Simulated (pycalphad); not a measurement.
Computed with pycalphad from the COST 507 light-alloy database (1999), at 1 atm. The database dates from 1999; later assessments differ in places, in temperatures and in the compounds included. Amounts are mole fractions of atoms.

Question: Give the equilibrium state of Al-24.3Ta (at.%) at 800 K.

Answer: 
```
T = 800.00 K, P = 101325 Pa, N = 1 mol of atoms
G = -59943 J/mol, H = -18028 J/mol, S = 52.39 J/(mol K)  (SER reference)
chemical potentials (J/mol): Al -30175, Ta -152676
phase             fraction      x(Al)      x(Ta)
AL3M_D022           0.9720     0.7500     0.2500
FCC_A1              0.0280     0.9997   0.000323
```

Question: Give the equilibrium state of Al-24.3Ta (at.%) at 1650 K.

Answer: 
```
T = 1650.00 K, P = 101325 Pa, N = 1 mol of atoms
G = -115493 J/mol, H = 8959 J/mol, S = 75.43 J/(mol K)  (SER reference)
chemical potentials (J/mol): Al -96600, Ta -174350
phase             fraction      x(Al)      x(Ta)
AL3M_D022           0.9671     0.7500     0.2500
LIQUID              0.0329     0.9629     0.0371
```

Database names, with the compositions (at.%) that they take in these runs: AL3M_D022: Al 75 Ta 25. FCC_A1 is fcc.
